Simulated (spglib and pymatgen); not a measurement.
Space group P-3m1 (No. 164); a = b = 4.1239 Å, c = 5.3125 Å, α = β = 90.00°, γ = 120.00°

| atom | site | symmetry | x | y | z |
|---|---|---|---|---|---|
| Ni | 1a | -3m. | 0.0000 | 0.0000 | 0.0000 |
| Sn | 2d | 3m. | 0.3333 | 0.6667 | 0.2103 |
| Au | 1b | -3m. | 0.0000 | 0.0000 | 0.5000 |

In a 2×2×2 supercell of the conventional cell, repeated periodically, the Au atom at (0.0000, 0.0000, 0.5000) of the first cell is removed; no atom relaxes.

### Question
Which space group has the crystal after this change?

### Answer
Trigonal, point group -3m (order 12, from 12), Pearson symbol hP31. Geometry alone; nothing is said of energy. Sites in one of the equivalent settings:

Space group P-3m1 (No. 164); a = b = 8.2478 Å, c = 10.6250 Å, α = β = 90.00°, γ = 120.00°

```json
[
 {"atom": "Ni", "site": "2c", "symmetry": "3m.", "x": "0.0000", "y": "0.0000", "z": "0.2500"},
 {"atom": "Ni", "site": "6i", "symmetry": ".m.", "x": "0.5000", "y": "0.5000", "z": "0.2500"},
 {"atom": "Sn", "site": "6i", "symmetry": ".m.", "x": "0.3333", "y": "0.1667", "z": "0.1448"},
 {"atom": "Sn", "site": "6i", "symmetry": ".m.", "x": "0.1667", "y": "0.3333", "z": "0.3552"},
 {"atom": "Sn", "site": "2d", "symmetry": "3m.", "x": "0.3333", "y": "0.6667", "z": "0.1448"},
 {"atom": "Sn", "site": "2d", "symmetry": "3m.", "x": "0.6667", "y": "0.3333", "z": "0.3552"},
 {"atom": "Au", "site": "1b", "symmetry": "-3m.", "x": "0.0000", "y": "0.0000", "z": "0.5000"},
 {"atom": "Au", "site": "3e", "symmetry": ".2/m.", "x": "0.0000", "y": "0.5000", "z": "0.0000"},
 {"atom": "Au", "site": "3f", "symmetry": ".2/m.", "x": "0.5000", "y": "0.5000", "z": "0.5000"}
]
```

The structure is the DFT-relaxed one (GGA, GGA+U or r2SCAN) of Materials Project entry mp-1206638. Analysis: spglib and pymatgen, 0.01 Å.
